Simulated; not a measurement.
The density of states at the Fermi level in a series of structures.

Cell A: Ti2C (R-3m), 3 atoms in the cell; this is a cell whose start was taken from, or built on, an entry of a structure database, and that this text hasn't matched to a measured one; spin state with PBE: run without spin, k-point mesh 12×12×12 on the run's own vectors.
```
CELL_PARAMETERS angstrom
     -1.54183     2.67054     0.00000
     -3.08367     0.00000     0.00000
     -1.54183     0.89018     4.82811
ATOMIC_POSITIONS crystal
  Ti 0.24529 0.24529 0.26414
  Ti 0.75471 0.75471 0.73586
  C  0.50000 0.50000 0.50000
```

Cell B: Ti2C (Fd-3m), 12 atoms in the cell; this is a cell whose start was taken from, or built on, an entry of a structure database, and that this text hasn't matched to a measured one; spin state with PBE: run without spin, k-point mesh 8×8×8 on the run's own vectors.
```
Ti2C
1.0
    0.00000     4.31782     4.31782
    4.31782     0.00000     4.31782
    4.31782     4.31782     0.00000
Ti C
8 4
Direct
  0.39366   0.86878   0.86878
  0.38122   0.38122   0.38122
  0.86878   0.39366   0.86878
  0.38122   0.38122   0.85634
  0.86878   0.86878   0.39366
  0.38122   0.85634   0.38122
  0.86878   0.86878   0.86878
  0.85634   0.38122   0.38122
  0.62500   0.62500   0.12500
  0.12500   0.62500   0.62500
  0.62500   0.62500   0.62500
  0.62500   0.12500   0.62500
```

Computed with an electronic-structure code (plane waves, PAW), the program's default PAW set, cutoff 500 eV. The structures are at rest with PBE; other levels are single points on them. Neutral cells; Fermi-Dirac smearing of at most 0.05 eV in the solids, energies taken to zero width. The lattices are those relaxed with PBE, so at other levels the solids can be strained. Cells are local rest points, mostly with their start's symmetry. A dispersion term ran beside these levels; it doesn't touch the electrons. Both spins, broadened by a Gaussian of 0.2 eV on the run's mesh.

**Question.** What does r2SCAN give for the density of states at the Fermi level of each cell (states/eV per atom)?

**Answer.** 
```csv
cell,r2SCAN
A,0.64
B,0.45
```

With r2SCAN the value of A exceeds that of B by 0.19 states/eV per atom.

The program is a quantum-chemistry and plane-wave code.
